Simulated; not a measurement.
HB, SMILES `[BH]` (excited triplet) (charge 0, multiplicity 3). This triplet is an excited state, 1.33 eV above the relaxed singlet at the level composite: frozen-core CCSD(T) with HF/cc-pV5Z and the correlation energy extrapolated as X^-3 from cc-pVQZ and cc-pV5Z, plus full CI minus CCSD(T) in cc-pVDZ // B3LYP-D3(BJ)/def2-TZVP.

Cartesian coordinates (Å):
SMILES: [BH]
```xyz
2

B      0.5960     0.0000     0.0000
H     -0.5960     0.0000     0.0000
```
Charge 0, spin multiplicity 3.

Question: Give the natural occupations of the active orbitals, the CASSCF energy and the corrected energy for frozen-core fic-MRCISD+Q@CASSCF(4e,5o)/cc-pVTZ // B3LYP-D3(BJ)/def2-TZVP.

Answer: 
The natural occupations is 1.97, 1.00, 1.00, 0.02, 0.01 and the CASSCF energy comes out as -25.1383 Ha. The corrected energy is -25.1815 Ha and the weight of the reference is 0.976.
